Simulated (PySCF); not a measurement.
Gas-phase reaction: 2 SnO2 + 2 N ⇌ Sn2O2 + 2 NO

Computed with PySCF (xtb for GFN2) and rigid-rotor harmonic-oscillator thermochemistry at 1 bar. † marks an energy on the PBE0/def2-TZVP geometry and frequencies; other levels use their own. MP2 freezes the core. Open shells (unrestricted): N (multiplicity 4), NO (multiplicity 2, electronic degeneracy 4); the rest are closed-shell singlets. GFN2 has no spin-polarisation term. Spin-orbit splitting is ignored; it lowers the true energy and changes the entropy of NO. Sn: scalar-relativistic def2 core potential, no spin-orbit coupling. SnO2, Sn2O2: computed as isolated molecules; such fragments, hydroxides, amides, oligomers or adducts are transient or little studied in the gas. MP2 isn't extrapolated to the basis-set limit; its ΔH°(298 K) is -1056.5 kJ in def2-SVP and -1007.1 kJ in def2-TZVPP. The harmonic model lacks anharmonicity and excited electronic states, which grow with temperature; levels with a mode under 35 cm⁻¹ are left out.

```
level               ΔE electronic, kJ  ΔH°(298 K), kJ  ΔS°(298 K), J/K  ΔG°(1800 K), kJ
------------------  -----------------  --------------  ---------------  ---------------
GFN2-xTB                        -1436           -1427              -89            -1240
HF/def2-TZVP†                    -888            -877              -83             -701
M06-2X/def2-TZVP†               -1148           -1137              -83             -961
MP2/def2-TZVPP†                 -1018           -1007              -83             -832
PBE/def2-SVP                    -1221           -1211              -83            -1034
LDA/def2-TZVP†                  -1236           -1225              -83            -1050
ωB97X-V/def2-TZVP†              -1176           -1165              -83             -989
```
ΔH° is lowest at GFN2-xTB and highest at HF/def2-TZVP†. No reference value is set beside these.
